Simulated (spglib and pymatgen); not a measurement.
Space group Pm-3m (No. 221); a = 3.891 Å, b = 3.891 Å, c = 3.891 Å, α = 90.00°, β = 90.00°, γ = 90.00°

| atom | site | symmetry | x | y | z |
|---|---|---|---|---|---|
| Nd | 1b | m-3m | 0.5000 | 0.5000 | 0.5000 |
| Mg | 1a | m-3m | 0.0000 | 0.0000 | 0.0000 |

### Question
Do the factor-group analysis of the Γ-point phonons.

### Answer
Point group m-3m, 2 atoms in the primitive cell, 6 modes. Γ = 2T1u. Acoustic: T1u. IR active: T1u. Raman active: none. Silent: none. (Labels as in phonopy's character tables, standard setting.)

The structure is the DFT-relaxed one (GGA, GGA+U or r2SCAN) of Materials Project entry mp-1327. (spglib and pymatgen; tolerance 0.01 Å.)
